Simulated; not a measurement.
Breaking the Si1–H4 bond in H2I2Si (SMILES I[SiH2]I) (multiplicity 1 held, fragments rigid). Energies count from the point at 1.473 Å.
Geometry at that point (charge 0, multiplicity 1):
```xyz
5

Si    -0.0122    -1.1781     0.0394
I      2.0298     0.1732     0.0177
I     -2.0258     0.2136    -0.0307
H     -0.0349    -1.9618     1.2861
H     -0.0066    -2.0437    -1.1520
```

Signs of static correlation in def2-TZVPP, with CASSCF(2,2), from runs.

```
R (Å)  T1 of restricted CCSD  ⟨S²⟩ of UHF  largest double amplitude of restricted CCSD  weight of the CASSCF reference in MRCISD  CASSCF natural occupations
-----  ---------------------  -----------  -------------------------------------------  ----------------------------------------  --------------------------
1.178                  0.011        0.000                                        0.033                                     0.859                   1.99 0.01
1.325                  0.011        0.000                                        0.034                                     0.859                   1.99 0.01
1.473                  0.011        0.000                                        0.034                                     0.858                   1.98 0.02
1.620                  0.011        0.000                                        0.032                                     0.858                   1.97 0.03
1.767                  0.011        0.000                                        0.030                                     0.858                   1.96 0.04
1.988                  0.012        0.000                                            …                                     0.858                   1.93 0.07
2.209                  0.014        0.257                                        0.081                                     0.857                   1.88 0.12
2.577                  0.019        0.736                                        0.210                                     0.857                   1.76 0.24
2.945                  0.029        0.908                                        0.351                                     0.857                   1.58 0.42
3.387                      …        0.979                                        0.520                                     0.857                   1.37 0.63
3.976                  0.056        1.003                                        0.702                                     0.858                   1.17 0.83
4.713                  0.062        1.009                                        0.829                                     0.858                   1.06 0.94
```

Q: Fill in the missing entries.

A: 
- 1.988, largest double amplitude of restricted CCSD: 0.041
- 3.387, T1 of restricted CCSD: 0.042

Doubts at one or more of the structures used: a restricted determinant that unrestricted orbitals would lower (R-CCSD(T)/def2-TZVPP); other coupled-cluster roots lie near (R-CCSD(T)/def2-TZVPP); T1 above 0.05 (R-CCSD(T)/def2-TZVPP, U-CCSD(T)/def2-TZVPP); a spin-contaminated determinant (U-CCSD(T)/def2-TZVPP).
